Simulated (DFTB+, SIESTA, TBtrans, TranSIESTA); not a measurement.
# benzenediselenolate between two Al chains (relaxed at zero bias, lead layers held): electron transport, part 2 of 6

Which level of theory is enough for the transmission of benzenediselenolate between two Al chains (relaxed at zero bias, lead layers held)? The current runs along the third cell vector; the first and last atoms are layers of the leads.

SIESTA 5.4.2, TranSIESTA 5.4.2, TBtrans 5.4.2, DFTB+ 25.1 and DFTB+ 25.1, with a numpy script; PBE, numerical atomic orbitals (DZP), PseudoDojo norm-conserving files converted to PSML; other levels are named step by step (the session's first sound run).

So far. Step 2 (Relaxing the channel): The path lists 30 of the run's 34 geometries, picked evenly, with step numbers rebuilt afterwards that can be off by one. From the first geometry to the last the energy changes by -1.56 eV. Step 3 (The electrode): SIESTA lists orbital radii in bohr. The longest on the lead's atoms, 7.97 bohr, is 4.22 Å, so two such orbitals overlap up to 8.43 Å; the nearest atoms of layers two apart are 12.00 Å apart.

## 4. Self-consistent junction, 0 V, case PBE, DZP

This step: PBE, numerical atomic orbitals (DZP), PseudoDojo norm-conserving files converted to PSML; open system by non-equilibrium Green functions (TranSIESTA 5.4.2).

System of this step: benzenediselenolate between two Al chains as built, then relaxed. The cell holds 24 atoms: 12 Al, 2 Se, 6 C and 4 H. Its edges and angles: a = 10.803 Å, b = 10.398 Å, c = 35.668 Å, α = 90.0°, β = 90.0°, γ = 90.0°. Regions: left electrode layer, 4 atoms (4 Al); scattering region, 16 atoms (4 Al, 2 Se, 6 C and 4 H); right electrode layer, 4 atoms (4 Al). Vacuum lies along a and b. The structure's axis is c.

Now the junction itself. A periodic cycle gives a start, then the density is found from Green functions with open boundaries, summed on a complex contour that starts below the deepest valence shell.

DEV.fdf

```
SystemLabel DEV
NumberOfAtoms 24
NumberOfSpecies 4
%block ChemicalSpeciesLabel
  1 13 Al
  2 34 Se
  3 6 C
  4 1 H
%endblock ChemicalSpeciesLabel
LatticeConstant 1.0 Ang
%block LatticeVectors
  10.803008 0.000000 0.000000
  0.000000 10.398090 0.000000
  0.000000 0.000000 35.668395
%endblock LatticeVectors
AtomicCoordinatesFormat Ang
%block AtomicCoordinatesAndAtomicSpecies
  5.401504 5.199045 1.200000 1
  5.401504 5.199045 3.600000 1
  5.401504 5.199045 6.000000 1
  5.401504 5.199045 8.400000 1
  5.401506 4.181615 10.809869 1
  5.401503 5.207523 13.281267 1
  5.401512 3.104531 14.465996 2
  5.401458 3.368172 16.415193 3
  3.215464 3.334479 16.575454 4
  7.587498 3.334483 16.575491 4
  4.177584 3.365939 17.127374 3
  6.625537 3.365939 17.127288 3
  4.177544 3.365940 18.541016 3
  6.625522 3.365938 18.541122 3
  3.215470 3.334481 19.092931 4
  7.587496 3.334486 19.092912 4
  5.401480 3.368173 19.253209 3
  5.401502 3.104547 21.202399 2
  5.401507 5.207498 22.387151 1
  5.401501 4.181634 24.858544 1
  5.401504 5.199045 27.268395 1
  5.401504 5.199045 29.668395 1
  5.401504 5.199045 32.068395 1
  5.401504 5.199045 34.468395 1
%endblock AtomicCoordinatesAndAtomicSpecies
XC.Functional GGA
XC.Authors PBE
PAO.BasisSize DZP
PAO.EnergyShift 0.01 Ry
PAO.SplitNorm 0.15
Mesh.Cutoff 250 Ry
ElectronicTemperature 300 K
Spin non-polarized
MaxSCFIterations 200
SCF.MustConverge true
SCF.DM.Tolerance 0.002
SCF.H.Tolerance 0.03 eV
TS.SCF.DM.Tolerance 0.0001
TS.SCF.H.Tolerance 2.205e-04 Ry
SCF.Mixer.Method Pulay
SCF.Mixer.Weight 0.1
SCF.Mixer.History 10
WriteMullikenPop 1
%block kgrid.MonkhorstPack
  1 0 0 0.0
  0 1 0 0.0
  0 0 5 0.0
%endblock kgrid.MonkhorstPack
%block TS.Elecs
  Left
  Right
%endblock TS.Elecs
%block TS.Elec.Left
  HS ELEC.TSHS
  DM-init bulk
  chemical-potential Left
  semi-inf-direction -A3
  electrode-position 1
  bulk true
  Eta 0.0001 eV
  Out-of-core true
  tbt.Out-of-core false
%endblock TS.Elec.Left
%block TS.Elec.Right
  HS ELEC.TSHS
  DM-init bulk
  chemical-potential Right
  semi-inf-direction +A3
  electrode-position end -1
  bulk true
  Eta 0.0001 eV
  Out-of-core true
  tbt.Out-of-core false
%endblock TS.Elec.Right
%block TS.ChemPots
  Left
  Right
%endblock TS.ChemPots
%block TS.ChemPot.Left
  mu V/2
  contour.eq
    begin
      C-Left
      T-Left
    end
%endblock TS.ChemPot.Left
%block TS.Contour.C-Left
  part circle
  from -70.0 eV + V/2 to -10 kT + V/2
  points 40
  method g-legendre
%endblock TS.Contour.C-Left
%block TS.Contour.T-Left
  part tail
  from prev to inf
  points 10
  method g-fermi
%endblock TS.Contour.T-Left
%block TS.ChemPot.Right
  mu -V/2
  contour.eq
    begin
      C-Right
      T-Right
    end
%endblock TS.ChemPot.Right
%block TS.Contour.C-Right
  part circle
  from -70.0 eV - V/2 to -10 kT - V/2
  points 40
  method g-legendre
%endblock TS.Contour.C-Right
%block TS.Contour.T-Right
  part tail
  from prev to inf
  points 10
  method g-fermi
%endblock TS.Contour.T-Right
TS.Elecs.Neglect.Principal true
TS.Contours.Eq.Pole 2.5 eV
%block TS.Contours.nEq
  neq
%endblock TS.Contours.nEq
%block TS.Contour.nEq.neq
  part line
  from -|V|/2 - 5 kT to |V|/2 + 5 kT
  delta 0.02 eV
  method mid-rule
%endblock TS.Contour.nEq.neq
SaveElectrostaticPotential true
DM.UseSaveDM true
SolutionMethod transiesta
TS.Voltage 0 eV
TS.SCF.dQ.Converge false
TS.Contours.nEq.Eta 0.005 eV
```

Run with:

```
$ OMP_NUM_THREADS=1 mpirun -n 2 siesta DEV.fdf > dzp.scf0.out
```

What it wrote:

```text
[set-up: chosen lines alone; mixer, timer, moment and ruler lines and repeats of a warning are left out throughout]
                           *  WELCOME TO SIESTA  *
reinit: Reading from file DEV.fdf
reinit: System Label: DEV
Semicore shell(s) with 10 electrons included in the valence for Se
# WARNING: This information might be incomplete!
siesta: System type = chain
initatomlists: Number of atoms, orbitals, and projectors:     24   290   320
redata: Spin configuration                          = none
redata: Mesh Cutoff                                 =   250.0000 Ry
redata: Max. number of SCF Iter                     =      200
Total number of electrons:    96.000000
siesta: k-grid: Number of k-points = 3
ts: Voltage                                         =    0.0000 Volts
ts: Electronic temperature                          =  300.000000 K
ts: Solution method                                 =    BTD
ts:           >> Electrodes <<
ts: >> Left
ts:   Semi-infinite direction for electrode         = negative wrt. E3
ts:   Chemical shift                                =    0.000000 eV
ts:   Electronic temperature                        =  300.000000 K
ts:   Bulk H, S in electrode region                 =    T
ts: >> Right
ts:   Semi-infinite direction for electrode         = positive wrt. E3
ts:   Chemical shift                                =    0.000000 eV
ts:   Electronic temperature                        =  300.000000 K
ts:   Bulk H, S in electrode region                 =    T
ts:            >> Residual contour <<
ts:    Number of poles                              =   16
ts:          >> Equilibrium contour <<
 Left principal cell is perfect!
 Right principal cell is perfect!
Attempting to read DM, EDM from TSDE file... Failed...
Attempting to read DM from file... Failed...
transiesta: Initialization run using siesta
InitMesh: MESH = 108 x 100 x 360 = 3888000
InitMesh: Mesh cutoff (required, used) =   250.000   255.620 Ry
[...]
iscf     Eharris(eV)        E_KS(eV)     FreeEng(eV)     dDmax    Ef(eV) dHmax(eV)
   scf:    1    -8368.429954    -8365.501533    -8365.506718  1.905048 -3.905818  5.032053
   scf:    2    -8356.166666    -8365.203541    -8365.224423  0.124228 -4.022720 12.376138
   scf:    3    -8367.339095    -8366.318381    -8366.341045  0.011563 -4.007489 11.256121
   scf:    4    -8367.759724    -8367.323919    -8367.356003  0.045920 -3.998104  7.273050
   scf:    5    -8370.504059    -8370.284935    -8370.314049  0.059724 -3.906988  0.539227
   scf:    6    -8370.155550    -8370.267301    -8370.304150  0.016637 -3.901766  1.183137
   scf:    7    -8370.342921    -8370.338618    -8370.370302  0.016291 -3.893326  0.387037
   scf:    8    -8370.346684    -8370.353700    -8370.385070  0.007257 -3.893323  0.277510
   scf:    9    -8370.299603    -8370.341860    -8370.376475  0.012845 -3.903102  0.538757
   scf:   10    -8370.371077    -8370.367372    -8370.399666  0.007493 -3.897342  0.144514
   scf:   11    -8370.353544    -8370.363615    -8370.396054  0.003116 -3.899669  0.271861
   scf:   12    -8370.369353    -8370.368085    -8370.400812  0.002501 -3.906220  0.066170
   scf:   13    -8370.367903    -8370.368153    -8370.401016  0.001103 -3.910675  0.020421
SCF Convergence by DM+H criterion
max |DM_out - DM_in|         :     0.0011028140
max |H_out - H_in|      (eV) :     0.0204206246
SCF cycle converged after 13 iterations
[...]
*  WELCOME TO TRANSIESTA  *
[...]
transiesta: Initializing bulk DM in electrodes.
[...]
transiesta: Charge distribution, target =     96.00000
Total charge                  [Q]  :     95.78271
Device                        [D]  :     70.90484
Left                          [E1] :    10.71247
Left                 / device [C1] :     1.08259
Right                         [E2] :    10.71247
Right                / device [C2] :     1.08281
Other                         [O]  :      1.28753
Excess charge                [dQ]  : -2.17288E-01
ts-q:         D        E1        C1        E2        C2         dQ
ts-q:    75.780    10.712    -5.222    10.712    -5.451 -0.818E+01
[...]
iscf     Eharris(eV)        E_KS(eV)     FreeEng(eV)     dDmax    Ef(eV) dHmax(eV)
ts-scf:    1    -8101.557812    -8446.471013    -8446.471013  5.688132 -3.910675 29.560530
ts-q:    78.649    10.712     1.387    10.712     1.375  0.812E+01
ts-scf:    2    -8231.623062    -8579.008337    -8579.008337  5.393870 -3.910675 34.707394
ts-q:    75.549    10.712     1.532    10.712     1.539  0.533E+01
ts-scf:    3    -8645.559026    -8608.256178    -8608.256178  0.440111 -3.910675 22.042043
ts-q:    70.583    10.712     1.064    10.712     1.021 -0.620E+00
ts-scf:    4    -8572.324302    -8611.243285    -8611.243285  0.688424 -3.910675  5.749025
ts-q:    71.570    10.712     1.227    10.712     1.240  0.750E+00
ts-scf:    5    -8621.406171    -8617.236058    -8617.236058  0.160593 -3.910675  4.135789
[... further lines left out ...]
ts-q:    71.332    10.712     0.906    10.712     0.896 -0.152E+00
ts-scf:   18    -8614.021453    -8613.604753    -8613.604753  0.020752 -3.910675  0.369911
ts-q:    71.370    10.712     0.914    10.712     0.919 -0.843E-01
ts-scf:   19    -8613.643951    -8613.625937    -8613.625937  0.040452 -3.910675  0.200674
ts-q:    71.349    10.712     0.900    10.712     0.895 -0.144E+00
ts-scf:   20    -8612.748325    -8613.194082    -8613.194082  0.013466 -3.910675  0.116214
ts-q:    71.354    10.712     0.902    10.712     0.900 -0.131E+00
ts-scf:   21    -8613.378589    -8613.285669    -8613.285669  0.002689 -3.910675  0.048235
ts-q:    71.358    10.712     0.902    10.712     0.901 -0.126E+00
ts-scf:   22    -8613.330929    -8613.307993    -8613.307993  0.001566 -3.910675  0.021487
ts-q:    71.360    10.712     0.904    10.712     0.904 -0.120E+00
ts-scf:   23    -8613.431382    -8613.369361    -8613.369361  0.002196 -3.910675  0.021943
ts-q:    71.358    10.712     0.904    10.712     0.904 -0.121E+00
ts-scf:   24    -8613.330531    -8613.350070    -8613.350070  0.001322 -3.910675  0.005659
ts-q:    71.357    10.712     0.904    10.712     0.904 -0.122E+00
ts-scf:   25    -8613.336354    -8613.343271    -8613.343271  0.000233 -3.910675  0.001613
ts-q:    71.357    10.712     0.904    10.712     0.904 -0.122E+00
ts-scf:   26    -8613.344462    -8613.343866    -8613.343866  0.000401 -3.910675  0.000994
ts-q:    71.357    10.712     0.904    10.712     0.904 -0.122E+00
ts-scf:   27    -8613.345763    -8613.344809    -8613.344809  0.000192 -3.910675  0.001171
ts-q:    71.356    10.712     0.904    10.712     0.904 -0.122E+00
ts-scf:   28    -8613.341980    -8613.343402    -8613.343402  0.000314 -3.910675  0.000389
ts-q:    71.356    10.712     0.904    10.712     0.904 -0.122E+00
ts-scf:   29    -8613.343833    -8613.343618    -8613.343618  0.000031 -3.910675  0.000219
SCF Convergence by DM+H criterion
max |DM_out - DM_in|         :     0.0000309144
max |H_out - H_in|      (eV) :     0.0002189315
     Q(TS) - Q(dev)          :    -0.1224601604
SCF cycle converged after 29 iterations
[...]
siesta: E_KS(eV) =            -8368.0082
[...]
Max    0.918475    constrained
[...]
Max    0.918475    constrained
[...]
transiesta: Charge distribution, target =     96.00000
Total charge                  [Q]  :     95.87754
Device                        [D]  :     71.35624
Left                          [E1] :    10.71247
Left                 / device [C1] :     0.90440
Right                         [E2] :    10.71247
Right                / device [C2] :     0.90442
Other                         [O]  :      1.28753
Excess charge                [dQ]  : -1.22460E-01
[...]
siesta: Final energy (eV):
siesta:  Band Struct. =   -1736.003364
siesta:       Kinetic =    5239.169023
siesta:       Hartree =   10695.443751
siesta:         Edftu =       0.000000
siesta:       Eso     =       0.000000
siesta:    Ext. field =       0.000000
siesta:         Exch. =   -1882.678076
siesta:         Corr. =    -137.300110
siesta:     Bulk bias =       0.000000
siesta:   Exch.-corr. =   -2019.978186
siesta:  Ion-electron =  -26708.978831
siesta:       Ion-ion =    4426.336021
siesta:       Ekinion =       0.000000
siesta: D3 dispersion =       0.000000
siesta:         Total =   -8368.008222
ts:         E-dN  =       0.000000
ts:     Band Stru =   -1577.504994
ts:       Kinetic =    5084.383098
ts:      Ion-elec =  -26799.528302
ts:         Total =   -8613.343618
siesta:         Fermi =      -3.910675
siesta: Atomic forces (eV/Ang):
siesta:      1    0.000000    0.001589    0.017050
siesta:      2    0.000000    0.010414    0.052726
siesta:      3    0.000000    0.127567    0.214787
siesta:      4   -0.000003    0.780656    0.227109
siesta:      5    0.000014   -0.918448   -0.098196
siesta:      6   -0.000023   -0.027421   -0.020315
siesta:      7   -0.000267   -0.045557    0.011059
siesta:      8    0.005630    0.008117   -0.003652
siesta:      9    0.008634    0.026910    0.006159
siesta:     10   -0.003233    0.026738    0.002735
siesta:     11   -0.014685    0.005628   -0.018853
siesta:     12    0.003481    0.005849   -0.009288
siesta:     13   -0.010688    0.005678    0.019255
siesta:     14    0.005142    0.005864    0.008697
siesta:     15    0.007432    0.026881   -0.005636
siesta:     16   -0.003451    0.026734   -0.002781
siesta:     17    0.002233    0.008166    0.003217
siesta:     18   -0.000209   -0.045727   -0.011000
siesta:     19   -0.000015   -0.027268    0.020365
siesta:     20    0.000005   -0.918475    0.098193
siesta:     21    0.000002    0.780677   -0.227097
siesta:     22    0.000001    0.127558   -0.214779
siesta:     23    0.000000    0.010413   -0.052729
siesta:     24    0.000000    0.001589   -0.017051
siesta: ----------------------------------------
siesta:    Tot    0.000001    0.004134   -0.000026
[...]
WARNING: BASIS_ENTHALPY and BASIS_HARRIS_ENTHALPY files are deprecated. They will be removed in future releases.
[...]
Mulliken Atomic Populations:
Atom #   charge [q] valence [e]  Species
     1     0.000000    3.000000  Al
     2     0.000010    2.999990  Al
     3    -0.003128    3.003128  Al
     4     0.194681    2.805319  Al
     5    -0.081778    3.081778  Al
     6    -0.221799    3.221799  Al
     7     0.239925   15.760075  Se
     8    -0.062290    4.062290  C
     9    -0.220476    1.220476  H
    10    -0.220519    1.220519  H
    11     0.218275    3.781725  C
    12     0.218328    3.781672  C
    13     0.218285    3.781715  C
    14     0.218319    3.781681  C
    15    -0.220485    1.220485  H
    16    -0.220517    1.220517  H
    17    -0.062286    4.062286  C
    18     0.239947   15.760053  Se
    19    -0.221810    3.221810  Al
    20    -0.081775    3.081775  Al
    21     0.194672    2.805328  Al
    22    -0.003128    3.003128  Al
    23     0.000010    2.999990  Al
    24    -0.000000    3.000000  Al
--------------------
 Total     0.122460
[...]
dhscf: Vacuum level (max, mean) =    0.290220   -0.127650 eV
[...]
Job completed
Job completed
```

It took 85 s on 2 MPI ranks of Intel Xeon 6975P-C (Granite Rapids), shared host; peak memory 1.1 GiB.

This step gave:

```
orbitals                         : 290
excess charge of the open region : -0.122 e
```

The open region is not held to a fixed charge; it ends 0.12 electron under neutrality, which is much: levels can be shifted.

(Continued in part 3 of 6.)

[Logs are printed without paths, hosts, clocks, repeated set-up lines and the standing remarks that a program may print on its own settings, such as how far it seeks lower states.]

[Hosts, paths, dates, database ids (printed as entryN), source tags and the programs' standing remarks are cut or masked in the printed files.]

[The hand estimate by Mott's formula is printed only where it lies within 25 % of the full integral.]
